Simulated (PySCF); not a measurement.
tellurophene (C4H4Te), singlet, at a GFN2-xTB geometry (all electrons, no relativity); WB97X-V/STO-3G (PySCF).

PySCF was given this input:
```python
from pyscf import gto, scf, dft

mol = gto.M(
    atom='''
C     0.515148   -1.963895   -0.631149
C    -0.899844   -1.829591   -0.602898
C    -1.400516   -0.636688   -0.221556
Te    0.075517    0.744670    0.242246
C     1.245911   -0.887872   -0.274393
H     0.974807   -2.894211   -0.927800
H    -1.537625   -2.655745   -0.877638
H    -2.447870   -0.406046   -0.158098
H     2.319628   -0.858551   -0.253284
''',
    basis='sto-3g',
    charge=0,
    spin=0,
    verbose=4,
)

mf = dft.RKS(mol)
mf.xc = 'wb97x_v'
mf.grids.atom_grid = (99, 590)
mf.grids.prune = None
mf.kernel()
```

What does PySCF print? Leave out banner, timings and long lists.


```
PySCF version 2.14.0

[INPUT] verbose = 4
[INPUT] num. atoms = 9
[INPUT] num. electrons = 80
[INPUT] charge = 0
[INPUT] spin (= nelec alpha-beta = 2S) = 0
[INPUT] symmetry False subgroup None
[INPUT] Mole.unit = angstrom
[INPUT] Symbol           X                Y                Z      unit          X                Y                Z       unit  Magmom
[INPUT]  1 C      0.515148000000  -1.963895000000  -0.631149000000 AA    0.973488633617  -3.711223687403  -1.192698753793 Bohr   0.0
[INPUT]  2 C     -0.899844000000  -1.829591000000  -0.602898000000 AA   -1.700458714833  -3.457425909969  -1.139312101048 Bohr   0.0
[INPUT]  3 C     -1.400516000000  -0.636688000000  -0.221556000000 AA   -2.646591673071  -1.203165946797  -0.418680161254 Bohr   0.0
[INPUT]  4 Te     0.075517000000   0.744670000000   0.242246000000 AA    0.142706447749   1.407222353180   0.457778594771 Bohr   0.0
[INPUT]  5 C      1.245911000000  -0.887872000000  -0.274393000000 AA    2.354430565583  -1.677834913670  -0.518527620498 Bohr   0.0
[INPUT]  6 H      0.974807000000  -2.894211000000  -0.927800000000 AA    1.842118254309  -5.469266136704  -1.753287898371 Bohr   0.0
[INPUT]  7 H     -1.537625000000  -2.655745000000  -0.877638000000 AA   -2.905690132284  -5.018630706683  -1.658495456511 Bohr   0.0
[INPUT]  8 H     -2.447870000000  -0.406046000000  -0.158098000000 AA   -4.625803888539  -0.767315733975  -0.298761920841 Bohr   0.0
[INPUT]  9 H      2.319628000000  -0.858551000000  -0.253284000000 AA    4.383461630873  -1.622426253971  -0.478637391734 Bohr   0.0

nuclear repulsion = 399.551615781574
number of shells = 27
number of NR pGTOs = 153
number of NR cGTOs = 51
basis = sto-3g
ecp = {}

******** <class 'pyscf.dft.rks.RKS'> ********
method = RKS
initial guess = minao
damping factor = 0
level_shift factor = 0
DIIS = <class 'pyscf.scf.diis.CDIIS'>
diis_start_cycle = 1
diis_space = 8
diis_damp = 0
SCF conv_tol = 1e-09
SCF conv_tol_grad = None
SCF max_cycles = 50
direct_scf = True
direct_scf_tol = 1e-13
XC library pyscf.dft.libxc version 7.1.2
    S. Lehtola, C. Steigemann, M. J. T. Oliveira, and M. A. L. Marques,  SoftwareX 7, 1–5 (2018)
XC functionals = wb97x_v
    N. Mardirossian and M. Head-Gordon,  Phys. Chem. Chem. Phys. 16, 9904–9924 (2014)
radial grids:
    Treutler-Ahlrichs [JCP 102, 346 (1995); DOI:10.1063/1.469408] (M4) radial grids

becke partition: Becke, JCP 88, 2547 (1988); DOI:10.1063/1.454033
pruning grids: None
grids dens level: 3
symmetrized grids: False
atomic radii adjust function: <function treutler_atomic_radii_adjust>
User specified grid scheme (99, 590)
** Following is NLC and NLC Grids **
NLC functional = wb97x_v
radial grids:
    Treutler-Ahlrichs [JCP 102, 346 (1995); DOI:10.1063/1.469408] (M4) radial grids

becke partition: Becke, JCP 88, 2547 (1988); DOI:10.1063/1.454033
pruning grids: <function nwchem_prune>
grids dens level: 3
symmetrized grids: False
atomic radii adjust function: <function treutler_atomic_radii_adjust>
small_rho_cutoff = 0
Set gradient conv threshold to 3.16228e-05
Initial guess from minao.
tot grids = 525696
tot grids = 117664
init E= -6683.0762450619
  HOMO = -0.375617381006204  LUMO = -0.203376519232148  gap/eV = 4.68691
cycle= 1 E= -6701.70552502945  delta_E= -18.6  |g|= 0.469  |ddm|=  4.3
  HOMO = -0.168248063993199  LUMO = 0.132129641727854  gap/eV = 8.17369
cycle= 2 E= -6701.81375321031  delta_E= -0.108  |g|= 0.25  |ddm|= 1.53
  HOMO = -0.231311240946271  LUMO = 0.174400491410712  gap/eV = 11.03998
cycle= 3 E= -6701.83766197942  delta_E= -0.0239  |g|= 0.0629  |ddm|= 0.494
  HOMO = -0.249065210222286  LUMO = 0.171810714985882  gap/eV = 11.45262
cycle= 4 E= -6701.83897102106  delta_E= -0.00131  |g|= 0.0223  |ddm|=  0.1
  HOMO = -0.249133358633734  LUMO = 0.167645725844007  gap/eV = 11.34114
cycle= 5 E= -6701.83917562362  delta_E= -0.000205  |g|= 0.00562  |ddm|= 0.0392
  HOMO = -0.248334389807227  LUMO = 0.169278397708303  gap/eV = 11.36382
cycle= 6 E= -6701.83921003168  delta_E= -3.44e-05  |g|= 0.00136  |ddm|= 0.021
  HOMO = -0.248210313824773  LUMO = 0.169235592074912  gap/eV = 11.35928
cycle= 7 E= -6701.83921344405  delta_E= -3.41e-06  |g|= 0.000163  |ddm|= 0.00915
  HOMO = -0.248231390012657  LUMO = 0.169281146939779  gap/eV = 11.36109
cycle= 8 E= -6701.83921347185  delta_E= -2.78e-08  |g|= 3.42e-05  |ddm|= 0.000558
  HOMO = -0.248223678167768  LUMO = 0.16927768436929  gap/eV = 11.36079
cycle= 9 E= -6701.83921347346  delta_E= -1.61e-09  |g|= 4.12e-06  |ddm|= 0.00017
  HOMO = -0.248224046741159  LUMO = 0.169278490232753  gap/eV = 11.36082
cycle= 10 E= -6701.83921347354  delta_E= -7.64e-11  |g|= 5.99e-07  |ddm|= 1.43e-05
  HOMO = -0.248224080511946  LUMO = 0.169278519008901  gap/eV = 11.36082
Extra cycle  E= -6701.8392134735  delta_E= 3.46e-11  |g|= 4.26e-07  |ddm|= 1.54e-06
converged SCF energy = -6701.8392134735
```
